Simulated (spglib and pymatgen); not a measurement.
The cell below is in an arbitrary setting: basis, origin, orientation and order of atoms are not standard.

```
Dy2Cr2C3
1.0
    3.72025    -1.68896     5.32705
    1.48019     3.37791    -5.32705
  -10.40088     0.00000     0.00000
C Cr Dy
3 2 2
Direct
  0.78720   0.40747   0.54704
  0.24428   0.63601   0.48882
  0.33012   0.17893   0.60526
  0.01106   0.51940   0.81534
  0.56334   0.29554   0.27874
  0.15428   0.09101   0.83563
  0.42012   0.72393   0.25845
```

Problem. Reduce this cell to its standard setting and name the space group.

Solution. Monoclinic, point group 2/m, Pearson symbol mS14; the primitive cell holds 7 atoms. Sites, in one of the equivalent choices of origin:

Space group C2/m (No. 12); a = 10.401 Å, b = 3.378 Å, c = 5.529 Å, α = γ = 90.00°, β = 105.53°

```tsv
atom	site	symmetry	x	y	z
Dy	4i	m	0.1050	0.5000	0.3165
Cr	4i	m	0.3436	0.5000	0.1119
C	4i	m	0.2868	0.0000	0.2285
C	2a	2/m	0.0000	0.0000	0.0000
```

Coordinates from mp-1025323 of the Materials Project (computed, not measured). Analysis: spglib and pymatgen, 0.01 Å.
